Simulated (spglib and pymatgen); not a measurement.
# LuCo₃B₂: a form to analyse

```yaml
crystal:
  lattice:
    - [4.91764, 0.00000, 0.00000]
    - [-2.45882, 4.25880, 0.00000]
    - [0.00000, 0.00000, 2.96774]
  atoms:
    - { symbol: Lu, position: [0.00000, 0.00000, 0.00000] }
    - { symbol: Co, position: [0.50000, 0.50000, 0.50000] }
    - { symbol: Co, position: [0.00000, 0.50000, 0.50000] }
    - { symbol: Co, position: [0.50000, 0.00000, 0.50000] }
    - { symbol: B, position: [0.66667, 0.33333, 0.00000] }
    - { symbol: B, position: [0.33333, 0.66667, 0.00000] }
```

Question: Compute the reciprocal basis b1, b2, b3 (a_i·b_j = 2π δ_ij).

Answer: rows in 1/Å:
```
1.2777  0.7377  0.0000
0.0000  1.4753  0.0000
0.0000  0.0000  2.1172
```

Zone volume 3.991 Å⁻³.

Question: Reduce the Γ-centred 6×6×8 Monkhorst–Pack mesh by symmetry and time reversal: how many points are left?

Answer: 35 of 288.

Question: Which high-symmetry points and path would a band plot use?

Answer: One answer among several that fit: the path of Hinuma et al. (seekpath, lattice type hP2): Γ–M, M–K, K–Γ, Γ–A, A–L, L–H, H–A, L–M, H–K.

| point | k1 | k2 | k3 |
|---|---|---|---|
| Γ | 0.0000 | 0.0000 | 0.0000 |
| M | 0.5000 | 0.0000 | 0.0000 |
| K | 0.3333 | 0.3333 | 0.0000 |
| A | 0.0000 | 0.0000 | 0.5000 |
| L | 0.5000 | 0.0000 | 0.5000 |
| H | 0.3333 | 0.3333 | 0.5000 |

Coordinates from mp-15709 of the Materials Project (computed, not measured). Worked out with spglib and pymatgen to 0.01 Å.
